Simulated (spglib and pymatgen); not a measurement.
**MnF2: a form to analyse**

This cell was written in a non-standard basis with a shifted origin.

```
CELL_PARAMETERS angstrom
     -3.17780     1.41419    -4.65001
      3.41182    -5.13215    -3.89245
     -1.18858    -1.06002     7.74169
ATOMIC_POSITIONS crystal
  F  0.95818 0.68090 0.56570
  F  0.41704 0.63976 0.52456
  F  0.01182 0.18090 0.90984
  F  0.76118 0.13976 0.36870
  F  0.47068 0.13976 0.86870
  F  0.12654 0.63976 0.02456
  F  0.30232 0.18090 0.40984
  F  0.66768 0.68090 0.06570
  Mn 0.63567 0.41033 0.46720
  Mn 0.63567 0.91033 0.96720
  Mn 0.79319 0.41033 0.96720
  Mn 0.79319 0.91033 0.46720
```

**Question.** Find the space group, the conventional cell and the occupied Wyckoff positions.

**Answer.** Orthorhombic, point group mmm, Pearson symbol oP12; the primitive cell holds 12 atoms. Sites, in one of the equivalent choices of origin:

Space group Pbcn (No. 60); a = 4.9378 Å, b = 5.8070 Å, c = 5.3618 Å, α = 90.00°, β = 90.00°, γ = 90.00°

```
atom  site  symmetry       x       y       z
----  ----  --------  ------  ------  ------
Mn      4c       .2.  0.0000  0.3288  0.2500
F       8d         1  0.2706  0.1048  0.4221
```

The structure is the DFT-relaxed one (GGA, GGA+U or r2SCAN) of Materials Project entry mp-556585. (spglib and pymatgen; tolerance 0.01 Å.)
